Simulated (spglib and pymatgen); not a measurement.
## Cs(WCl₃)₃: one structure

A powder of Cs(WCl₃)₃ is trigonal.

Simulated powder pattern, Cu Kα, λ = 1.54184 Å (kinematic, ideal powder, no thermal factors, no anomalous dispersion; the 18 strongest lines at most, above 1 %, up to 2θ = 90°):

| 2θ (°) | I/Imax (%) |
|---|---|
| 10.36 | 35 |
| 10.64 | 100 |
| 14.87 | 73 |
| 21.23 | 18 |
| 27.97 | 8.6 |
| 28.40 | 18 |
| 30.30 | 9.3 |
| 33.27 | 10 |
| 34.01 | 13 |
| 35.47 | 60 |
| 38.98 | 11 |
| 40.52 | 9.8 |
| 42.87 | 17 |
| 43.24 | 21 |
| 43.78 | 8.7 |
| 44.66 | 12 |
| 50.28 | 11 |
| 51.77 | 11 |

Question: What lattice and cell parameters give these lines?

Answer: Centring P, a = 9.602 Å, b = 9.602 Å, c = 8.538 Å, α = 90.00°, β = 90.00°, γ = 120.00°. Lines: 10.36° (0001), 10.64° (1 0 -1 0), 14.87° (1 0 -1 1)+(0 1 -1 1), 21.23° (2 -1 -1 1)+(1 1 -2 1), 27.97° (1 1 -2 2)+(2 -1 -1 2), 28.40° (1 2 -3 0)+(2 1 -3 0), 30.30° (3 -2 -1 1)+(1 2 -3 1), 33.27° (0 1 -1 3)+(1 0 -1 3), 34.01° (3 0 -3 1)+(0 3 -3 1), 35.47° (1 2 -3 2)+(3 -1 -2 2), 38.98° (4 -2 -2 1)+(2 2 -4 1), 40.52° (4 -1 -3 1)+(1 3 -4 1), 42.87° (2 1 -3 3)+(1 2 -3 3), 43.24° (2 2 -4 2)+(4 -2 -2 2), 43.78° (1 0 -1 4)+(0 1 -1 4), 44.66° (1 3 -4 2)+(4 -1 -3 2), 50.28° (4 1 -5 0)+(1 4 -5 0), 51.77° (3 -2 -1 4)+(3 -1 -2 4). The structure behind the pattern has space group P-3 (No. 147); the lines alone need not fix it.

Coordinates from mp-568039 of the Materials Project (computed, not measured). Worked out with spglib and pymatgen to 0.01 Å.
